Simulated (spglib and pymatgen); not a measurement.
# Sm$_{3}$Ho: one structure

Space group P6₃/mmc (No. 194); a = b = 7.355 Å, c = 5.860 Å, α = β = 90.00°, γ = 120.00°

```csv
atom,site,symmetry,x,y,z
Sm,6h,mm2,0.1691,0.3383,0.2500
Ho,2d,-6m2,0.6667,0.3333,0.2500
```

**Question.** Which lines does a powder of this crystal give with Co Kα radiation (λ = 1.79026 Å)?

**Answer.** Simulated powder pattern, Co Kα, λ = 1.79026 Å (kinematic, ideal powder, no thermal factors, no anomalous dispersion; the 30 strongest lines at most, above 1 %, up to 2θ = 90°):

| 2θ (°) | I/Imax (%) | hkl |
|---|---|---|
| 32.65 | 24 | (2 0 -2 0) |
| 35.58 | 25 | (0002) |
| 37.31 | 100 | (2 0 -2 1) |
| 49.06 | 16 | (2 0 -2 2) |
| 58.26 | 19 | (2 2 -4 0) |
| 65.04 | 21 | (2 0 -2 3) |
| 68.40 | 3.0 | (4 0 -4 0) |
| 70.16 | 22 | (2 2 -4 2) |
| 71.25 | 16 | (4 0 -4 1) |
| 75.33 | 3.1 | (0004) |
| 79.55 | 4.0 | (4 0 -4 2) |
| 84.53 | 3.5 | (2 0 -2 4) |

Structure: Materials Project mp-979899, relaxed with DFT. Worked out with spglib and pymatgen to 0.01 Å.
